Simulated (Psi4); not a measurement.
Approach curve of the dimer CO2 ··· CH4O (SMILES O=C=O and CO), singlet. Monomers: optimised at B3LYP-D3(BJ) (def2-TZVP), held rigid. Orientation: lowest of the rigid-body minima from ten starts at GFN2-xTB. R is the distance of the centres of mass, along which the second monomer moves.

Computed with: PBE/def2-TZVP, counterpoise-corrected (Psi4); PBE-D3(BJ)/def2-TZVP, counterpoise-corrected (Psi4); SAPT0/jun-cc-pVDZ, frozen core (Psi4).

Interaction energies in kcal/mol; the last columns give the difference from SAPT0:

```
R / Å  PBE/def2-TZVP  PBE-D3(BJ)/def2-TZVP  SAPT0/jun-cc-pVDZ  PBE/def2-TZVP − SAPT0/jun-cc-pVDZ  PBE-D3(BJ)/def2-TZVP − SAPT0/jun-cc-pVDZ
-----  -------------  --------------------  -----------------  ---------------------------------  ----------------------------------------
2.45           13.28                 11.78               9.78                               3.50                                      2.01
2.63            4.63                  3.26               1.61                               3.02                                      1.65
2.89           -0.59                 -1.76              -2.91                               2.32                                      1.15
3.06           -1.77                 -2.81              -3.66                               1.89                                      0.85
3.23           -2.14                 -3.05              -3.67                               1.53                                      0.62
3.44           -2.08                 -2.84              -3.26                               1.17                                      0.42
3.73           -1.69                 -2.26              -2.53                               0.83                                      0.27
4.09           -1.19                 -1.57              -1.76                               0.57                                      0.19
4.54           -0.73                 -0.96              -1.11                               0.38                                      0.15
5.27           -0.34                 -0.44              -0.56                               0.22                                      0.12
6.23           -0.15                 -0.19              -0.26                               0.11                                      0.08
7.55           -0.06                 -0.07              -0.11                               0.05                                      0.03
```

PBE/def2-TZVP is furthest from SAPT0/jun-cc-pVDZ at 2.45 (3.50 kcal/mol, above); its mean absolute difference over the points is 1.30 kcal/mol.

PBE-D3(BJ)/def2-TZVP is furthest from SAPT0/jun-cc-pVDZ at 2.45 (2.01 kcal/mol, above); its mean absolute difference over the points is 0.63 kcal/mol.
